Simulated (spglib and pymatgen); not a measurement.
This cell was written in a non-standard basis with a shifted origin.

```cif
data_Ce4
_chemical_formula_sum 'Ce4'
_space_group_name_H-M_alt 'P 1'
_space_group_IT_number 1
_cell_length_a 3.46500
_cell_length_b 6.09775
_cell_length_c 8.08452
_cell_angle_alpha 123.569
_cell_angle_beta 132.848
_cell_angle_gamma 76.417
loop_
_space_group_symop_operation_xyz
  'x, y, z'
loop_
_atom_site_label
_atom_site_type_symbol
_atom_site_fract_x
_atom_site_fract_y
_atom_site_fract_z
_atom_site_occupancy
Ce1 Ce 0.34868 0.63691 0.73089 1
Ce2 Ce 0.04238 0.29006 0.88404 1
Ce3 Ce 0.34868 0.13691 0.23089 1
Ce4 Ce 0.04238 0.79006 0.38404 1
```

### Question
Find the space group, the conventional cell and the occupied Wyckoff positions.

### Answer
Orthorhombic, point group mmm, Pearson symbol oS4; the primitive cell holds 2 atoms. Sites, in one of the equivalent choices of origin:

Space group Cmcm (No. 63); a = 3.1502 Å, b = 6.1726 Å, c = 5.2210 Å, α = β = γ = 90.00°

```
atom  site  symmetry       x       y       z
----  ----  --------  ------  ------  ------
Ce      4c       m2m  0.0000  0.0969  0.2500
```

Coordinates from mp-64 of the Materials Project (computed, not measured). Analysis: spglib and pymatgen, 0.01 Å.
